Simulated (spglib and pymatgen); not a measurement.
Total pair distribution g(r) of the ideal crystal, all pairs weighted alike, broadened by a Gaussian of σ = 0.08 Å:

(r (Å), g(r)): (2.6, 0.00); (2.7, 0.02); (2.8, 0.57); (2.9, 3.42); (3.0, 4.36); (3.1, 1.53); (3.2, 1.73); (3.3, 2.14); (3.4, 2.15); (3.5, 2.18); (3.6, 1.00); (3.7, 0.66); (3.8, 0.92); (3.9, 0.51); (4.0, 0.60); (4.1, 1.38); (4.2, 1.12); (4.3, 0.41); (4.4, 0.41); (4.5, 0.97); (4.6, 0.53); (4.7, 0.13); (4.8, 0.37); (4.9, 0.53); (5.0, 0.52); (5.1, 0.37); (5.2, 0.21); (5.3, 0.56); (5.4, 1.22); (5.5, 1.56); (5.6, 2.01); (5.7, 2.19); (5.8, 1.94); (5.9, 1.16); (6.0, 1.61)

To which candidate does the pair distribution belong?
(A) HoNiSb2, P4/nmm, origin choice 1 (No. 129), a = b = 4.3453 Å, c = 9.2911 Å, α = β = γ = 90.00°
(B) HoSbRh, Pnma (No. 62), a = 7.1166 Å, b = 4.5375 Å, c = 7.7719 Å, α = β = γ = 90.00°
(C) Ba(SbPd)2, I4/mmm (No. 139), a = b = 4.7460 Å, c = 11.1558 Å, α = β = γ = 90.00°
(D) Ho5SbPd2, I4/mcm (No. 140), a = b = 7.6837 Å, c = 13.5521 Å, α = β = γ = 90.00°

D, Ho5SbPd2, I4/mcm (No. 140), a = b = 7.6837 Å, c = 13.5521 Å, α = β = γ = 90.00°

Other candidates: HoSbRh, DFT-relaxed, Materials Project mp-1212118; Ba(SbPd)2, DFT-relaxed, Materials Project mp-6963; HoNiSb2, DFT-relaxed, Materials Project mp-1092222.

Structure: Materials Project mp-1212203, relaxed with DFT. Worked out with spglib and pymatgen to 0.01 Å.
